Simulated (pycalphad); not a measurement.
## Effect of Mg content in Al-Cu-Mg

Computed with pycalphad from the COST 507 light-alloy database (1999), at 1 atm. These are 1990s assessments: newer ones move some temperatures and phases. Amounts are mole fractions of atoms.

```csv
alloy,liquidus (°C),first solid,solidus (°C),phases at 227 °C
Al-3.96Cu-1.83Mg (at.%),629,FCC_A1,520,"FCC_A1 0.87, ALCU_THETA 0.07, SPHASE 0.06"
Al-3.96Cu-3.67Mg (at.%),620,FCC_A1,503,"FCC_A1 0.85, SPHASE 0.14, ALCU_THETA 0.01"
Al-3.96Cu-14.66Mg (at.%),566,FCC_A1,469,"FCC_A1 0.65, TAU 0.33, SPHASE 0.03"
```

Database names, with the compositions (at.%) that they take in these runs: ALCU_THETA: Al 67 Cu 32; SPHASE: Al 50 Cu 25 Mg 25; TAU: Al 50-52 Mg 39 Cu 8-11. FCC_A1 is fcc.
